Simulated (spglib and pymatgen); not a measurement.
Cs₂ScAgCl₆ structure problem

Space group Fm-3m (No. 225); a = 10.6015 Å, b = 10.6015 Å, c = 10.6015 Å, α = 90.00°, β = 90.00°, γ = 90.00°

```json
[
 {"atom": "Cs", "site": "8c", "symmetry": "-43m", "x": "0.2500", "y": "0.2500", "z": "0.2500"},
 {"atom": "Sc", "site": "4a", "symmetry": "m-3m", "x": "0.0000", "y": "0.0000", "z": "0.0000"},
 {"atom": "Ag", "site": "4b", "symmetry": "m-3m", "x": "0.5000", "y": "0.5000", "z": "0.5000"},
 {"atom": "Cl", "site": "24e", "symmetry": "4m.m", "x": "0.0000", "y": "0.0000", "z": "0.2369"}
]
```

Q: Which reflections appear in the electron diffraction pattern down [211]?

A: one of each Friedel pair, out to 0.53 1/Å (kinematic intensities, thin crystal, no double diffraction; above 0.5 % of the strongest):

| hkl | g (1/Å) | d (Å) | I (%) |
|---|---|---|---|
| 0 2 -2 | 0.267 | 3.748 | 52 |
| 1 1 -3 | 0.313 | 3.196 | 0.5 |
| 1 -3 1 | 0.313 | 3.196 | 0.5 |
| 2 -2 -2 | 0.327 | 3.060 | 72 |
| 3 -3 -3 | 0.490 | 2.040 | 3.2 |
| 0 4 -4 | 0.534 | 1.874 | 100 |

Coordinates from mp-1112622 of the Materials Project (computed, not measured). Worked out with spglib and pymatgen to 0.01 Å.
